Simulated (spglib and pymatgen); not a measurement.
Space group C2/m (No. 12); a = 9.1386 Å, b = 5.9254 Å, c = 4.6186 Å, α = γ = 90.00°, β = 91.02°

```csv
atom,site,symmetry,x,y,z
V,4g,2,0.0000,0.2686,0.0000
V,4i,m,0.2347,0.0000,0.5245
O,4i,m,0.0984,0.0000,0.8085
O,8j,1,0.1497,0.2511,0.3042
O,4i,m,0.3972,0.0000,0.1998
```

Expand the sites to the full conventional cell.

24 atoms, in fractional coordinates:

```csv
atom,x,y,z
V,0.0000,0.2686,0.0000
V,0.0000,0.7314,0.0000
V,0.5000,0.2314,0.0000
V,0.5000,0.7686,0.0000
V,0.2347,0.0000,0.5245
V,0.2653,0.5000,0.4755
V,0.7347,0.5000,0.5245
V,0.7653,0.0000,0.4755
O,0.0984,0.0000,0.8085
O,0.4016,0.5000,0.1915
O,0.5984,0.5000,0.8085
O,0.9016,0.0000,0.1915
O,0.1497,0.2511,0.3042
O,0.1497,0.7489,0.3042
O,0.3503,0.2489,0.6958
O,0.3503,0.7511,0.6958
O,0.6497,0.2489,0.3042
O,0.6497,0.7511,0.3042
O,0.8503,0.2511,0.6958
O,0.8503,0.7489,0.6958
O,0.1028,0.5000,0.8002
O,0.3972,0.0000,0.1998
O,0.6028,0.0000,0.8002
O,0.8972,0.5000,0.1998
```

Structure: Materials Project mp-1100908, relaxed with DFT. Worked out with spglib and pymatgen to 0.01 Å.
